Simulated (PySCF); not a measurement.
Gas-phase reaction: 4 CH₂FCF₃ ⇌ 4 CH₂F + C₂F₄ + 2 CF₄

Computed with PySCF (xtb for GFN2) and rigid-rotor harmonic-oscillator thermochemistry at 1 bar. † marks an energy on the PBE0/def2-TZVP geometry and frequencies; other levels use their own. MP2 freezes the core. 6-31G* has spherical d functions here. Open shells (unrestricted): CH₂F (multiplicity 2); the rest are closed-shell singlets. GFN2 has no spin-polarisation term. CH₂F: computed as isolated molecules; such fragments, hydroxides, amides, oligomers or adducts are transient or little studied in the gas. MP2 isn't extrapolated to the basis-set limit.

| level | ΔH°(298 K), kJ |
|---|---|
| GFN2-xTB | … |
| HF/6-31G* | … |
| MP2/def2-TZVPP† | 996 |
| PBE0/def2-QZVP† | 917 |
| r2SCAN/def2-TZVP† | 899 |
| LDA/def2-TZVP† | … |

What belongs in the gaps?


- GFN2-xTB, ΔH°(298 K), kJ: 1076
- HF/6-31G*, ΔH°(298 K), kJ: 778
- LDA/def2-TZVP†, ΔH°(298 K), kJ: 1085
